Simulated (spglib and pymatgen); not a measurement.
Space group Cm (No. 8); a = 8.9453 Å, b = 6.3192 Å, c = 7.6837 Å, α = 90.00°, β = 119.80°, γ = 90.00°

```tsv
atom	site	symmetry	x	y	z
Na	2a	m	0.5001	0.0000	0.5001
Cu	4b	1	0.2494	0.2535	0.0019
H	2a	m	0.2927	0.0000	0.7767
H	2a	m	0.2081	0.5000	0.2209
H	2a	m	0.4827	0.0000	0.9917
S	2a	m	0.4100	0.5000	0.7007
S	2a	m	0.0904	0.0000	0.2997
O	2a	m	0.2921	0.5000	0.4844
O	2a	m	0.2081	0.0000	0.5162
O	2a	m	0.3421	0.0000	0.9255
O	2a	m	0.1567	0.5000	0.0725
O	4b	1	0.0218	0.1955	0.7573
O	4b	1	0.4786	0.3045	0.2430
O	2a	m	0.3082	0.5000	0.8066
O	2a	m	0.1921	0.0000	0.1938
```

Task: Decompose the zone-centre vibrations into irreducible representations and say which are IR or Raman active.

Result: Point group m, 18 atoms in the primitive cell, 54 modes. Γ = 33A' + 21A''. Acoustic: 2A' + A''. IR active: 31A' + 20A''. Raman active: 31A' + 20A''. Silent: none. (Labels as in phonopy's character tables, standard setting.)

Structure: Materials Project mp-1221084, relaxed with DFT. Analysis: spglib and pymatgen, 0.01 Å.
